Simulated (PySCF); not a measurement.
Gas-phase reaction: 2 ScF3 + 3 Cl2 = 2 ScCl3 + 6 F

Energies from PySCF, thermal terms from the rigid-rotor harmonic-oscillator model, ideal gas at 1 bar. † marks an energy on the PBE0/def2-TZVP geometry and frequencies; other levels use their own. MP2 freezes the core. 6-31G* has spherical d functions here. Open shells (unrestricted): F (multiplicity 2, electronic degeneracy 6); the rest are closed-shell singlets. Spin-orbit splitting is ignored; it lowers the true energy and changes the entropy of F. MP2 isn't extrapolated to the basis-set limit; its ΔH°(298 K) is 1538.7 kJ in def2-SVP and 1685.2 kJ in def2-TZVPP. The harmonic model lacks anharmonicity and excited electronic states, which grow with temperature; levels with a mode under 35 cm⁻¹ are left out. Soft modes under 120 cm⁻¹ make the harmonic entropy rough for ScF3, ScCl3.

ΔH° and ΔS° at 298 K: HF/6-31G* 751 kJ, 371 J/K; M06-2X/def2-TZVP† 1585 kJ, 366 J/K; MP2/def2-TZVPP† 1685 kJ, 366 J/K; PBE/def2-TZVP† 1789 kJ, 366 J/K.

Task: With the heat capacities included, give log10 K (1 bar) at 500, 600, 1000, 1400, 2000 K from HF/6-31G*, M06-2X/def2-TZVP†, MP2/def2-TZVPP†, PBE/def2-TZVP†.

Result: 
```
T (K)  HF/6-31G*  M06-2X/def2-TZVP†  MP2/def2-TZVPP†  PBE/def2-TZVP†
-----  ---------  -----------------  ---------------  --------------
500        -58.9             -146.2           -156.7          -167.5
600        -45.6             -118.5           -127.2          -136.2
1000       -19.0              -62.9            -68.1           -73.5
1400        -7.5              -39.0            -42.7           -46.6
2000         1.2              -20.9            -23.6           -26.3
```
